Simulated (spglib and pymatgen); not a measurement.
```
CELL_PARAMETERS angstrom
     -2.66935     2.66935     5.23368
      2.66935    -2.66935     5.23368
      2.66935     2.66935    -5.23368
ATOMIC_POSITIONS crystal
  Fe 0.00000 0.00000 0.00000
  Cu 0.75000 0.25000 0.50000
  Cu 0.25000 0.75000 0.50000
  Ge 0.50000 0.50000 0.00000
  S  0.37574 0.87622 0.00000
  S  0.12378 0.12378 0.49952
  S  0.87622 0.37574 0.00000
  S  0.62426 0.62426 0.50048
```

Q: Give the reciprocal lattice vectors (with 2π) and the volume of the Brillouin zone.

A: rows in 1/Å:
```
0.0000  1.1769  0.6003
1.1769  0.0000  0.6003
1.1769  1.1769  0.0000
```

Zone volume 1.663 Å⁻³.

Q: Reduce the Γ-centred 6×6×6 Monkhorst–Pack mesh by symmetry and time reversal: how many points are left?

A: 30 of 216.

Structure: Materials Project mp-22053, relaxed with DFT. By spglib and pymatgen, symprec 0.01 Å.
